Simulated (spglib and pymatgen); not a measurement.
A powder of HoSc(BO3)2 is trigonal.

Simulated powder pattern, Cu Kα, λ = 1.54184 Å (kinematic, ideal powder, no thermal factors, no anomalous dispersion; the 18 strongest lines at most, above 1 %, up to 2θ = 90°):

```csv
2θ (°),I/Imax (%)
16.56,27
21.67,49
23.73,89
30.67,100
35.05,19
36.70,34
40.51,32
43.02,12
44.17,29
48.55,18
50.29,23
50.52,44
57.80,8.7
58.73,22
62.37,19
66.09,13
75.97,10
86.14,11
```

Q: Assign Miller indices and find the cell.

A: Centring R, a = b = 4.897 Å, c = 16.056 Å, α = β = 90.00°, γ = 120.00°. Lines: 16.56° (0003), 21.67° (1 0 -1 1), 23.73° (0 1 -1 2), 30.67° (1 0 -1 4), 35.05° (0 1 -1 5), 36.70° (1 1 -2 0), 40.51° (1 1 -2 3)+(2 -1 -1 3), 43.02° (0 2 -2 1), 44.17° (2 0 -2 2), 48.55° (0 2 -2 4), 50.29° (0 1 -1 8), 50.52° (2 -1 -1 6)+(1 1 -2 6), 57.80° (3 -1 -2 1)+(2 1 -3 1), 58.73° (3 -2 -1 2)+(1 2 -3 2), 62.37° (3 -1 -2 4)+(2 1 -3 4), 66.09° (3 0 -3 0), 75.97° (1 2 -3 8)+(3 -2 -1 8), 86.14° (1 3 -4 4)+(4 -3 -1 4). The structure behind the pattern has space group R-3, hexagonal axes (No. 148); the lines alone need not fix it.

Coordinates from mp-1223873 of the Materials Project (computed, not measured). By spglib and pymatgen, symprec 0.01 Å.
